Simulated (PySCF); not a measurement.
Gas-phase reaction: 2 CF4 → C2F6 + 2 F

Computed with PySCF and rigid-rotor harmonic-oscillator thermochemistry at 1 bar. † marks an energy on the PBE0/def2-TZVP geometry and frequencies. MP2 freezes the core. Open shells (unrestricted): F (multiplicity 2, electronic degeneracy 6); the rest are closed-shell singlets. Spin-orbit splitting is ignored; it lowers the true energy and changes the entropy of F. MP2 isn't extrapolated to the basis-set limit; its ΔH°(298 K) is 705.4 kJ in def2-SVP and 716.4 kJ in def2-TZVPP. The harmonic model lacks anharmonicity and excited electronic states, which grow with temperature; levels with a mode under 35 cm⁻¹ are left out. Internal rotation in C2F6 is treated as a harmonic vibration of one conformer, which makes the entropy rough.

ΔH° and ΔS° at 298 K: HF/def2-TZVP† 453 kJ, 130 J/K; M06-2X/def2-TZVP† 689 kJ, 130 J/K; MP2/def2-TZVPP† 716 kJ, 130 J/K; PBE/def2-TZVP† 718 kJ, 130 J/K; PBE0/def2-QZVP† 679 kJ, 130 J/K.

Problem. With the heat capacities included, give log10 K (1 bar) at 500, 600, 800, 1400, 1600 K from HF/def2-TZVP†, M06-2X/def2-TZVP†, MP2/def2-TZVPP†, PBE/def2-TZVP†, PBE0/def2-QZVP†.

Solution. 
| T (K) | HF/def2-TZVP† | M06-2X/def2-TZVP† | MP2/def2-TZVPP† | PBE/def2-TZVP† | PBE0/def2-QZVP† |
|---|---|---|---|---|---|
| 500 | -40.4 | -65.0 | -67.9 | -68.1 | -64.0 |
| 600 | -32.4 | -53.0 | -55.4 | -55.5 | -52.1 |
| 800 | -22.4 | -37.8 | -39.6 | -39.7 | -37.2 |
| 1400 | -9.4 | -18.2 | -19.3 | -19.3 | -17.9 |
| 1600 | -7.3 | -15.0 | -15.9 | -15.9 | -14.6 |
